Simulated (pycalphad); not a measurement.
Computed with pycalphad from the COST 507 light-alloy database (1999), at 1 atm. The database dates from 1999; later assessments differ in places, in temperatures and in the compounds included. Amounts are mole fractions of atoms. Diffusion is slow at the low end, where real alloys seldom reach equilibrium.

Give the equilibrium state of Sn-62.87Zr (wt.%) at 500 K.

SN3ZR5, fraction 0.641, with 56.2 Zr wt.%; SNZR4, fraction 0.359, with 75.5 Zr wt.%.

Give the equilibrium state of Sn-62.87Zr (wt.%) at 1925 K.

SN3ZR5, fraction 0.662, with 56.2 Zr wt.%; LIQUID, fraction 0.338, with 76.7 Zr wt.%.

Database names, with the compositions (at.%) that they take in these runs: SN3ZR5: Zr 62 Sn 38; SNZR4: Zr 80 Sn 20.
